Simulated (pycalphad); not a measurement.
## Effect of Cu content in Al-Cu

Computed with pycalphad from the COST 507 light-alloy database (1999), at 1 atm. The data set is of 1999 and partly superseded. Amounts are mole fractions of atoms. Kinetics are ignored, which matters at the lower temperatures.

```
alloy             liquidus (K)  first solid  solidus (K)               phases at 425 K
----------------  ------------  -----------  -----------  ----------------------------
Al-1.18Cu (at.%)           926       FCC_A1          868  FCC_A1 0.97, ALCU_THETA 0.03
Al-2.35Cu (at.%)           919       FCC_A1          826  FCC_A1 0.93, ALCU_THETA 0.07
Al-4.7Cu (at.%)              ?       FCC_A1          821                             ?
Al-7.05Cu (at.%)           891       FCC_A1          821  FCC_A1 0.79, ALCU_THETA 0.21
```

Q: Fill in the missing entries.

A: 
- Al-4.7Cu (at.%), liquidus (K): 905
- Al-4.7Cu (at.%), phases at 425 K: FCC_A1 0.86, ALCU_THETA 0.14

Database names, with the compositions (at.%) that they take in these runs: ALCU_THETA: Al 67 Cu 32. FCC_A1 is fcc.
